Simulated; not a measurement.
Input for the program: R-CCSD(T)/cc-pVTZ on C2H6O2 (SMILES OCCO), a point of a torsion scan.

Input for the program:
```yaml
crystal:
  periodic: [false, false, false]
  atoms:
    - {symbol: O, position_ang: [1.52442858, -0.32239297, 0.45855892]}
    - {symbol: C, position_ang: [0.56086063, 0.61882213, 0.06049041]}
    - {symbol: C, position_ang: [-0.69434411, -0.06078536, -0.53701803]}
    - {symbol: O, position_ang: [-0.79693528, -1.40553519, -0.14449082]}
    - {symbol: H, position_ang: [1.64214460, -0.96018930, -0.25673609]}
    - {symbol: H, position_ang: [0.30242166, 1.16579539, 0.97139140]}
    - {symbol: H, position_ang: [0.97744433, 1.33180664, -0.66420807]}
    - {symbol: H, position_ang: [-1.59263589, 0.50518824, -0.25446567]}
    - {symbol: H, position_ang: [-0.63272969, -0.08560866, -1.62847507]}
    - {symbol: H, position_ang: [-0.65299872, -1.45717207, 0.80884211]}
basis:
  gaussian:
    orbitals: cc-pVTZ
magnetization: {spin_polarized: false}
correlation: {method: ccsd_t, electrons: outside_noble_gas}
scf: {lower_state_search: off}
```

It printed:

```
WARN dft: RAYON_NUM_THREADS=2 ignored (pool sized by the plan → 2); use --threads N
Functional definition: HF
these checks for a lower state are left out or cut short: stability, starts, cluster_reference, orbital_swaps, neighbouring_geometries, increment
integrals: 0.87 GiB planned
1186 factors; integrals over basis functions are off by at most 1.0e-3 eV
mean field: 0.63 GiB planned
mean field evaluation 1: about -6228.5861 eV, gradient 3.9e1 eV
mean field evaluation 2: about -6228.7953 eV, gradient 4.0e1 eV
mean field evaluation 4: about -6231.8768 eV, gradient 3.8e0 eV
mean field evaluation 8: about -6231.9193 eV, gradient 2.0e-1 eV
mean field -6231.91949832 eV, -229.0188174165 hartree, gradient 1.9e-6 eV, S^2 0.000000; 0 other end points of the search recorded, 0 dependent functions left out
4 core orbitals not correlated
reference -6231.91949832 eV, -229.0188174165 hartree; 13, 13 occupied and 187, 187 virtual orbitals, 1186 factors
second order -22.69861881 eV of doubles, -0.00000000 eV of singles
coupled cluster: 2.82 GiB planned
cycle   1  -22.83991612 eV  change   -1.4e-1 eV  update   8.7e-2
cycle   2  -23.33572785 eV  change   -5.0e-1 eV  update   2.4e-2
cycle   3  -23.43659848 eV  change   -1.0e-1 eV  update   1.1e-2
cycle   4  -23.42706807 eV  change    9.5e-3 eV  update   2.4e-3
cycle   5  -23.42776973 eV  change   -7.0e-4 eV  update   1.1e-3
cycle   6  -23.42843499 eV  change   -6.7e-4 eV  update   3.4e-4
cycle   7  -23.42823514 eV  change    2.0e-4 eV  update   1.4e-4
cycle   8  -23.42818665 eV  change    4.8e-5 eV  update   4.0e-5
cycle   9  -23.42819144 eV  change   -4.8e-6 eV  update   1.3e-5
perturbative correction -0.85368677 eV, -0.0313724102 hartree
Total energy: -6256.20137653 eV, -229.9111599819 hartree
Checks for a lower state left out: stability, starts, cluster_reference, orbital_swaps, neighbouring_geometries, increment
```

The run converged.

Cost: very roughly 2.2 core-minutes.
